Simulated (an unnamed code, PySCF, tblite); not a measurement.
Potential energy curve for O₂ (anion, charge -1), doublet.

Levels of theory: UHF/6-31G* = unrestricted Hartree-Fock/6-31G*, spherical d (PySCF); NEVPT2 = SC NEVPT2 on CASSCF(13,8)/aug-cc-pVTZ, frozen core (unnamed code); CASSCF(13,8)/aug-cc-pVTZ (unnamed code); GFN2-xTB, 300 K electronic temperature (tblite); UKS-B3LYP/6-31G* = unrestricted B3LYP/6-31G*, spherical d in PySCF.

Energies are in eV, each relative to the lowest point of its own curve near equilibrium.

| R / Å | UHF/6-31G* | NEVPT2 | CASSCF(13,8) | GFN2-xTB | UKS-B3LYP/6-31G* |
|---|---|---|---|---|---|
| 1.06 | 3.039 | 3.236 | 3.377 | 3.697 | 3.729 |
| 1.14 | 1.089 | 1.397 | 1.498 | 1.565 | 1.605 |
| 1.18 | 0.546 | 0.838 | 0.920 | 0.918 | 0.961 |
| 1.27 | 0.015 | 0.158 | 0.200 | 0.145 | 0.180 |
| 1.28 | 0.000 | 0.120 | 0.157 | 0.104 | 0.136 |
| 1.33 | 0.022 | 0.009 | 0.025 | 0.000 | 0.009 |
| 1.37 | 0.134 | 0.000 | 0.000 | 0.016 | 0.000 |
| 1.40 | 0.252 | 0.028 | 0.017 | 0.075 | 0.034 |
| 1.45 | 0.441 | 0.126 | 0.100 | 0.240 | 0.153 |
| 1.54 | 0.728 | 0.410 | 0.367 | 0.689 | 0.501 |
| 1.62 | 0.896 | 0.725 | 0.679 | 1.182 | 0.896 |
| 1.80 | 1.070 | 1.529 | — | 2.387 | 1.884 |
| 1.98 | 1.156 | 2.586 | — | 3.505 | 2.658 |
| 2.18 | 1.239 | 3.335 | — | 4.503 | 3.006 |
| 2.41 | 1.294 | 3.807 | — | 5.301 | 3.545 |
| 2.68 | 1.351 | — | — | 5.835 | 3.703 |
| 2.91 | 1.410 | — | — | 5.977 | 3.797 |
| 3.29 | 1.498 | — | — | 5.994 | 3.914 |
| 3.63 | 1.545 | — | — | 5.951 | 3.970 |
| 4.01 | 1.571 | — | — | — | 3.980 |
| 4.67 | 1.589 | — | — | — | 3.917 |
| 5.33 | 1.598 | — | — | — | 3.850 |

At the longest distance, 5.33 Å, UKS-B3LYP/6-31G* lies highest above its minimum (3.850 eV) and UHF/6-31G* lowest (1.598 eV).

The UKS-B3LYP/6-31G* curve passes through a maximum at 4.01 Å and then falls by 0.131 eV up to the last usable point, a hump where its reference is spin-contaminated.

Dashes: no converged value, or the column stops at the first point that the program doubted or that broke a chosen test of continuity, which isn't proof of a fault.

The unrestricted determinant behind UHF/6-31G* is spin-contaminated at 1.54 to 5.33 Å (<S²> up to 1.8, against 0.75 for a pure doublet). Where the anion isn't bound against loss of the electron, the finite basis alone holds it. The unrestricted determinant behind UKS-B3LYP/6-31G* is spin-contaminated at 1.98 to 5.33 Å (<S²> up to 1.8, against 0.75 for a pure doublet).
